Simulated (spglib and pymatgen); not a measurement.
Space group P2₁/c (No. 14); a = 5.6070 Å, b = 4.8498 Å, c = 9.8810 Å, α = γ = 90.00°, β = 121.07°

```tsv
atom	site	symmetry	x	y	z
Cu	4e	1	0.3366	0.4615	0.3256
Cu	2a	-1	0.0000	0.0000	0.0000
H	4e	1	0.3267	0.3675	0.0369
O	4e	1	0.3241	0.1686	0.0109
F	4e	1	0.0419	0.2140	0.1787
F	4e	1	0.3265	0.6419	0.1505
```

Q: How many optical modes are there at Γ, of which symmetry, and which show in IR and Raman spectra?

A: Point group 2/m, 22 atoms in the primitive cell, 66 modes. Γ = 15Ag + 15Bg + 18Au + 18Bu. Acoustic: Au + 2Bu. IR active: 17Au + 16Bu. Raman active: 15Ag + 15Bg. Silent: none. (Labels as in phonopy's character tables, standard setting.)

Coordinates from mp-643793 of the Materials Project (computed, not measured). Worked out with spglib and pymatgen to 0.01 Å.
